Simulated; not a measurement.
A thermal frame of Li2O (antifluorite type), cell Li64O32, with the crystal as the starting point [in the run: it stayed crystalline; mean temperature 290 K (target 300 K); density 2.02 g/cm³], from MD with r2SCAN at 300 K. Method: r2SCAN (plane waves, PAW).

| Quantity | Value |
|---|---|
| plane-wave cutoff | 500 eV |
| k-points | Γ only |
| Fermi-Dirac width | 0.026 eV |
| spin | not polarised; no spin-orbit coupling |

A check of the k-sampling: on the last frame of the same run a denser mesh moved the r2SCAN forces by 0.002 eV/Å rms, the static pressure by -0.04 GPa and the free energy by -2 meV/atom.

```yaml
crystal:
  lattice:
    - [9.23305, 0.00000, 0.00000]
    - [0.00000, 9.23305, 0.00000]
    - [0.00000, 0.00000, 9.23305]
  atoms:
    - { symbol: Li, position: [0.13828, 0.34779, 0.35780] }
    - { symbol: Li, position: [0.14002, 0.10369, 0.36238] }
    - { symbol: Li, position: [0.13863, 0.11652, 0.11834] }
    - { symbol: Li, position: [0.14709, 0.35946, 0.10416] }
    - { symbol: Li, position: [0.38759, 0.36620, 0.11079] }
    - { symbol: Li, position: [0.39524, 0.11696, 0.10567] }
    - { symbol: Li, position: [0.38831, 0.11962, 0.34741] }
    - { symbol: Li, position: [0.39288, 0.36259, 0.36335] }
    - { symbol: O, position: [0.01511, 0.00032, 0.99392] }
    - { symbol: O, position: [0.02054, 0.23533, 0.24133] }
    - { symbol: O, position: [0.25783, 0.98825, 0.22845] }
    - { symbol: O, position: [0.27962, 0.23235, 0.99237] }
    - { symbol: Li, position: [0.13425, 0.36272, 0.86367] }
    - { symbol: Li, position: [0.15711, 0.11567, 0.86815] }
    - { symbol: Li, position: [0.14507, 0.10459, 0.59722] }
    - { symbol: Li, position: [0.13913, 0.37310, 0.59992] }
    - { symbol: Li, position: [0.40023, 0.36525, 0.61476] }
    - { symbol: Li, position: [0.38316, 0.11948, 0.61019] }
    - { symbol: Li, position: [0.40077, 0.10062, 0.86357] }
    - { symbol: Li, position: [0.39915, 0.34719, 0.84972] }
    - { symbol: O, position: [0.00703, 0.98170, 0.48830] }
    - { symbol: O, position: [0.02159, 0.23186, 0.72603] }
    - { symbol: O, position: [0.25437, 0.98930, 0.74757] }
    - { symbol: O, position: [0.26509, 0.23789, 0.49375] }
    - { symbol: Li, position: [0.14215, 0.85712, 0.35521] }
    - { symbol: Li, position: [0.12118, 0.60109, 0.35622] }
    - { symbol: Li, position: [0.14331, 0.61406, 0.10906] }
    - { symbol: Li, position: [0.14086, 0.87582, 0.11695] }
    - { symbol: Li, position: [0.39934, 0.87868, 0.12884] }
    - { symbol: Li, position: [0.39624, 0.60644, 0.13031] }
    - { symbol: Li, position: [0.38283, 0.61679, 0.37302] }
    - { symbol: Li, position: [0.39881, 0.86468, 0.36939] }
    - { symbol: O, position: [0.01636, 0.49010, 0.98916] }
    - { symbol: O, position: [0.02149, 0.74198, 0.22572] }
    - { symbol: O, position: [0.26301, 0.49248, 0.23984] }
    - { symbol: O, position: [0.28349, 0.73343, 0.98709] }
    - { symbol: Li, position: [0.13832, 0.85947, 0.86089] }
    - { symbol: Li, position: [0.15508, 0.61914, 0.86672] }
    - { symbol: Li, position: [0.12842, 0.62236, 0.62046] }
    - { symbol: Li, position: [0.12559, 0.86613, 0.61345] }
    - { symbol: Li, position: [0.37738, 0.87349, 0.62055] }
    - { symbol: Li, position: [0.37614, 0.62021, 0.61905] }
    - { symbol: Li, position: [0.40901, 0.60176, 0.88278] }
    - { symbol: Li, position: [0.38396, 0.86543, 0.87740] }
    - { symbol: O, position: [0.01605, 0.49339, 0.48635] }
    - { symbol: O, position: [0.01923, 0.73651, 0.74716] }
    - { symbol: O, position: [0.27315, 0.48495, 0.72407] }
    - { symbol: O, position: [0.25188, 0.74938, 0.49880] }
    - { symbol: Li, position: [0.63744, 0.37800, 0.36357] }
    - { symbol: Li, position: [0.63055, 0.12810, 0.38658] }
    - { symbol: Li, position: [0.63020, 0.10757, 0.12554] }
    - { symbol: Li, position: [0.64164, 0.37421, 0.12298] }
    - { symbol: Li, position: [0.88338, 0.34346, 0.11978] }
    - { symbol: Li, position: [0.88898, 0.10168, 0.10756] }
    - { symbol: Li, position: [0.89380, 0.11624, 0.36063] }
    - { symbol: Li, position: [0.88740, 0.36851, 0.35930] }
    - { symbol: O, position: [0.52394, 0.98295, 0.00531] }
    - { symbol: O, position: [0.50892, 0.23851, 0.24174] }
    - { symbol: O, position: [0.76690, 0.98850, 0.23704] }
    - { symbol: O, position: [0.76829, 0.24903, 0.98695] }
    - { symbol: Li, position: [0.64519, 0.35720, 0.88226] }
    - { symbol: Li, position: [0.66347, 0.10092, 0.88564] }
    - { symbol: Li, position: [0.64383, 0.11911, 0.62472] }
    - { symbol: Li, position: [0.64713, 0.35912, 0.61095] }
    - { symbol: Li, position: [0.88733, 0.37089, 0.60834] }
    - { symbol: Li, position: [0.90115, 0.10849, 0.59846] }
    - { symbol: Li, position: [0.90595, 0.12697, 0.84868] }
    - { symbol: Li, position: [0.87900, 0.36883, 0.87044] }
    - { symbol: O, position: [0.51307, 0.99264, 0.47777] }
    - { symbol: O, position: [0.52016, 0.24180, 0.74286] }
    - { symbol: O, position: [0.77690, 0.00016, 0.75730] }
    - { symbol: O, position: [0.75443, 0.25854, 0.49177] }
    - { symbol: Li, position: [0.64822, 0.87252, 0.36659] }
    - { symbol: Li, position: [0.63232, 0.63810, 0.36438] }
    - { symbol: Li, position: [0.62838, 0.61403, 0.12785] }
    - { symbol: Li, position: [0.65492, 0.86475, 0.10896] }
    - { symbol: Li, position: [0.90022, 0.85601, 0.10758] }
    - { symbol: Li, position: [0.88282, 0.61949, 0.10869] }
    - { symbol: Li, position: [0.87716, 0.61336, 0.35544] }
    - { symbol: Li, position: [0.90161, 0.86717, 0.35418] }
    - { symbol: O, position: [0.53243, 0.48637, 0.99372] }
    - { symbol: O, position: [0.51367, 0.73627, 0.24688] }
    - { symbol: O, position: [0.75327, 0.49700, 0.24422] }
    - { symbol: O, position: [0.76420, 0.74177, 0.98835] }
    - { symbol: Li, position: [0.63040, 0.85457, 0.87983] }
    - { symbol: Li, position: [0.65183, 0.62491, 0.87510] }
    - { symbol: Li, position: [0.63762, 0.62206, 0.61310] }
    - { symbol: Li, position: [0.64000, 0.87205, 0.62442] }
    - { symbol: Li, position: [0.88187, 0.86430, 0.61679] }
    - { symbol: Li, position: [0.89083, 0.62451, 0.61374] }
    - { symbol: Li, position: [0.90705, 0.61274, 0.85843] }
    - { symbol: Li, position: [0.88548, 0.87391, 0.86056] }
    - { symbol: O, position: [0.51276, 0.49985, 0.48915] }
    - { symbol: O, position: [0.50984, 0.74679, 0.75025] }
    - { symbol: O, position: [0.77722, 0.49631, 0.74094] }
    - { symbol: O, position: [0.76560, 0.75030, 0.49008] }
```

Problem. Give the forces on atoms 3, 9, 10, 23, 24, 26, 39, 44, 52, 55, 60, 73, 78, 84, 88, 94 (eV/Å), the static pressure (no kinetic part), the Kohn-Sham gap at the supercell's Γ point.

Solution. 
```csv
atom,Fx Fy Fz
Li3,0.124 -0.064 -0.298
O9,0.336 -0.714 -0.389
O10,-0.587 0.006 -0.040
O23,0.997 -0.065 -0.576
O24,0.070 -0.323 -1.051
Li26,0.661 0.363 0.078
Li39,0.618 -0.386 -0.434
Li44,0.189 -0.570 -0.273
Li52,-0.145 -0.452 -0.237
Li55,-0.426 -0.103 -0.295
O60,0.106 -0.997 0.866
Li73,-0.080 0.281 -0.127
Li78,0.203 -0.587 -0.135
O84,0.448 0.204 0.371
Li88,-0.369 -0.166 -0.080
O94,0.605 0.121 -0.461
```
static pressure (no kinetic part): -0.58 GPa
Kohn-Sham gap at the supercell's Γ point: 5.45 eV
